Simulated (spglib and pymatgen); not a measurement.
Space group P4/mmm (No. 123); a = 2.747 Å, b = 2.747 Å, c = 3.633 Å, α = 90.00°, β = 90.00°, γ = 90.00°

```tsv
atom	site	symmetry	x	y	z
V	1d	4/mmm	0.5000	0.5000	0.5000
Ir	1a	4/mmm	0.0000	0.0000	0.0000
```

The cell is strained by -3 % along [010]; perpendicular directions and fractional coordinates are kept.

Question: Give the symmetry of the changed crystal and its independent sites.

Answer: Orthorhombic, point group mmm (order 8, from 16), Pearson symbol oP2. (No energy is implied.) Sites in one of the equivalent settings:

Space group Pmmm (No. 47); a = 2.6646 Å, b = 2.7470 Å, c = 3.6327 Å, α = β = γ = 90.00°

| atom | site | symmetry | x | y | z |
|---|---|---|---|---|---|
| V | 1h | mmm | 0.5000 | 0.5000 | 0.5000 |
| Ir | 1a | mmm | 0.0000 | 0.0000 | 0.0000 |

Coordinates from mp-1281 of the Materials Project (computed, not measured). Analysis: spglib and pymatgen, 0.01 Å.
